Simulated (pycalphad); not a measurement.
Source of the numbers: pycalphad with the COST 507 light-alloy database (1999); pressure 1 atm. These are 1990s assessments: newer ones move some temperatures and phases. Amounts are mole fractions of atoms.

Question: Give the equilibrium state of Al-71.83Mg-8.028Cu (wt.%) at 450 K.

Answer: HCP_A3, fraction 0.630, with 97.5 Mg, <0.01 Cu wt.%; TAU, fraction 0.331, with 33.0 Mg, 21.5 Cu wt.%; ALMG_GAMMA, fraction 0.039, with 56.1 Mg, no Cu wt.%.

Question: Give the equilibrium state of Al-71.83Mg-8.028Cu (wt.%) at 650 K.

Answer: 
```
T = 650.00 K, P = 101325 Pa, N = 1 mol of atoms
G = -28155 J/mol, H = 7204 J/mol, S = 54.40 J/(mol K)  (SER reference)
chemical potentials (J/mol): Al -29670, Mg -25662, Cu -77513
phase             fraction      x(Al)      x(Mg)      x(Cu)
HCP_A3              0.7180     0.0862     0.9138   1.08e-06
TAU                 0.2174     0.4822     0.4217     0.0961
QPHASE              0.0646     0.4375     0.3750     0.1875
```

Database names, with the compositions (at.%) that they take in these runs: QPHASE: Al 44 Mg 38 Cu 19; TAU: Al 48-50 Mg 40-42 Cu 10; ALMG_GAMMA: Mg 59 Al 41. HCP_A3 is hcp. An entry "none" or "no" means that the model of the phase leaves that element out.
